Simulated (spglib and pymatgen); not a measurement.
Film: Sr2CaTlCu2O7, P4/mmm (No. 123), a = b = 3.7820 Å, c = 12.2906 Å, α = β = γ = 90.00°.

Substrate: MgO, Fm-3m (No. 225), a = b = c = 4.1940 Å, α = β = γ = 90.00°; face (110).

Problem. Find a small coincidence cell for low-index faces of Sr2CaTlCu2O7 on MgO (110), and its misfit.

Solution. Several could match; the one computed here: lattice matching after Zur and McGill, cells up to 250 Å², about 3 % in length and 1 % in angle, strain as put on the film; geometry alone, chemistry at the interface ignored.

```json
[
 {"film face": "(001)", "film meshes": "16", "substrate meshes": "19", "area (Å²)": "236.3", "side 1 (Å)": "12.23", "side 2 (Å)": "19.45", "angle (°)": "83.6", "strain 1 (%)": "+2.2", "strain 2 (%)": "+0.8"},
 {"film face": "(100)", "film meshes": "4", "substrate meshes": "15", "area (Å²)": "186.6", "side 1 (Å)": "12.58", "side 2 (Å)": "14.83", "angle (°)": "90.0", "strain 1 (%)": "+2.4", "strain 2 (%)": "-2.0"},
 {"film face": "(110)", "film meshes": "none", "substrate meshes": "–", "area (Å²)": "–", "side 1 (Å)": "–", "side 2 (Å)": "–", "angle (°)": "–", "strain 1 (%)": "–", "strain 2 (%)": "–"},
 {"film face": "(101)", "film meshes": "4", "substrate meshes": "15", "area (Å²)": "186.6", "side 1 (Å)": "12.58", "side 2 (Å)": "14.83", "angle (°)": "90.0", "strain 1 (%)": "-2.2", "strain 2 (%)": "-2.0"}
]
```

MgO: The structure is the DFT-relaxed one (GGA, GGA+U or r2SCAN) of Materials Project entry mp-1265.

The structure is the DFT-relaxed one (GGA, GGA+U or r2SCAN) of Materials Project entry mp-20824. Analysis: spglib and pymatgen, 0.01 Å.
